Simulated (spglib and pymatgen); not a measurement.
Total pair distribution g(r) of the ideal crystal, all pairs weighted alike, broadened by a Gaussian of σ = 0.08 Å:

```
r (Å) | g(r)
      2.0 |  0.00
      2.1 |  0.03
      2.2 | #### 0.79
      2.3 | ####################### 4.37
      2.4 | ########################### 5.12
      2.5 | ####### 1.26
      2.6 |  0.07
      2.7 |  0.00
      2.8 |  0.00
      2.9 |  0.00
      3.0 |  0.00
      3.1 |  0.00
      3.2 |  0.00
      3.3 |  0.00
      3.4 |  0.00
      3.5 |  0.00
      3.6 |  0.03
      3.7 | ##### 0.89
      3.8 | ########################## 4.93
      3.9 | ############################## 5.73
      4.0 | ####### 1.40
      4.1 |  0.07
      4.2 |  0.00
      4.3 |  0.09
      4.4 | ####### 1.35
      4.5 | ####################### 4.47
      4.6 | ################ 3.11
      4.7 | ## 0.46
      4.8 |  0.01
      4.9 |  0.00
      5.0 |  0.00
      5.1 |  0.00
      5.2 |  0.01
      5.3 | # 0.22
      5.4 | ###### 1.22
      5.5 | ######## 1.44
      5.6 | ## 0.36
      5.7 |  0.04
      5.8 | ## 0.46
      5.9 | ############ 2.24
      6.0 | ############ 2.27
```

To which candidate does the pair distribution belong?
(A) Eu3GaP3, Cmce (No. 64), a = 18.3952 Å, b = 6.2385 Å, c = 12.1680 Å, α = β = γ = 90.00°
(B) AlGaP2, P-4m2 (No. 115), a = b = 3.8655 Å, c = 5.4556 Å, α = β = γ = 90.00°
(C) AlPO4, P6₄22 (No. 181), a = b = 5.1133 Å, c = 11.2544 Å, α = β = 90.00°, γ = 120.00°
(D) Eu3(AlP2)2, C2/c (No. 15), a = 12.9466 Å, b = 10.0332 Å, c = 6.5538 Å, α = γ = 90.00°, β = 90.19°

B, AlGaP2, P-4m2 (No. 115), a = b = 3.8655 Å, c = 5.4556 Å, α = β = γ = 90.00°

Other candidates: AlPO4, DFT-relaxed, Materials Project mp-560151; Eu3GaP3, DFT-relaxed, Materials Project mp-1194348; Eu3(AlP2)2, DFT-relaxed, Materials Project mp-1205409.

Coordinates from mp-1228888 of the Materials Project (computed, not measured). By spglib and pymatgen, symprec 0.01 Å.
